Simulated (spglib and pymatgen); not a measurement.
Here is the system:

```cif
data_Ba2La4O20Ti6
_chemical_formula_sum 'Ba2 La4 Ti6 O20'
_space_group_name_H-M_alt 'P 1'
_space_group_IT_number 1
_cell_length_a 14.49960
_cell_length_b 14.49960
_cell_length_c 7.74441
_cell_angle_alpha 90.000
_cell_angle_beta 90.000
_cell_angle_gamma 164.456
loop_
_space_group_symop_operation_xyz
  'x, y, z'
loop_
_atom_site_label
_atom_site_type_symbol
_atom_site_fract_x
_atom_site_fract_y
_atom_site_fract_z
_atom_site_occupancy
Ba1 Ba 0.73500 0.26500 0.75000 1
Ba2 Ba 0.26500 0.73500 0.25000 1
La1 La 0.42310 0.57690 0.75000 1
La2 La 0.57690 0.42310 0.25000 1
La3 La 0.57450 0.42550 0.75000 1
La4 La 0.42550 0.57450 0.25000 1
Ti1 Ti 0.00000 0.00000 0.00000 1
Ti2 Ti 0.00000 0.00000 0.50000 1
Ti3 Ti 0.85320 0.14680 0.00080 1
Ti4 Ti 0.14680 0.85320 0.99920 1
Ti5 Ti 0.14680 0.85320 0.50080 1
Ti6 Ti 0.85320 0.14680 0.49920 1
O1 O 0.50000 0.50000 0.00000 1
O2 O 0.50000 0.50000 0.50000 1
O3 O 0.00370 0.99630 0.75000 1
O4 O 0.99630 0.00370 0.25000 1
O5 O 0.12920 0.87080 0.75000 1
O6 O 0.87080 0.12920 0.25000 1
O7 O 0.86310 0.13690 0.75000 1
O8 O 0.13690 0.86310 0.25000 1
O9 O 0.93240 0.06760 0.98670 1
O10 O 0.06760 0.93240 0.01330 1
O11 O 0.06760 0.93240 0.48670 1
O12 O 0.93240 0.06760 0.51330 1
O13 O 0.79210 0.20790 0.02780 1
O14 O 0.20790 0.79210 0.97220 1
O15 O 0.20790 0.79210 0.52780 1
O16 O 0.79210 0.20790 0.47220 1
O17 O 0.36710 0.63290 0.00370 1
O18 O 0.63290 0.36710 0.99630 1
O19 O 0.63290 0.36710 0.50370 1
O20 O 0.36710 0.63290 0.49630 1
```

Problem. Find the space group, the conventional cell and the occupied Wyckoff positions.

Solution. Orthorhombic, point group mmm, Pearson symbol oS64; the primitive cell holds 32 atoms. Sites, in one of the equivalent choices of origin:

Space group Cmcm (No. 63); a = 3.9215 Å, b = 28.7328 Å, c = 7.7444 Å, α = β = γ = 90.00°

```
atom  site  symmetry       x       y       z
----  ----  --------  ------  ------  ------
Ba      4c       m2m  0.0000  0.7350  0.2500
La      4c       m2m  0.0000  0.4231  0.2500
La      4c       m2m  0.0000  0.5745  0.2500
Ti      4a     2/m..  0.0000  0.0000  0.0000
Ti      8f       m..  0.0000  0.1468  0.0008
O       4b     2/m..  0.0000  0.5000  0.0000
O       4c       m2m  0.0000  0.0037  0.2500
O       4c       m2m  0.0000  0.1292  0.2500
O       4c       m2m  0.0000  0.1369  0.7500
O       8f       m..  0.0000  0.0676  0.5133
O       8f       m..  0.0000  0.2079  0.0278
O       8f       m..  0.0000  0.6329  0.0037
```

The structure is the DFT-relaxed one (GGA, GGA+U or r2SCAN) of Materials Project entry mp-1202623. By spglib and pymatgen, symprec 0.01 Å.
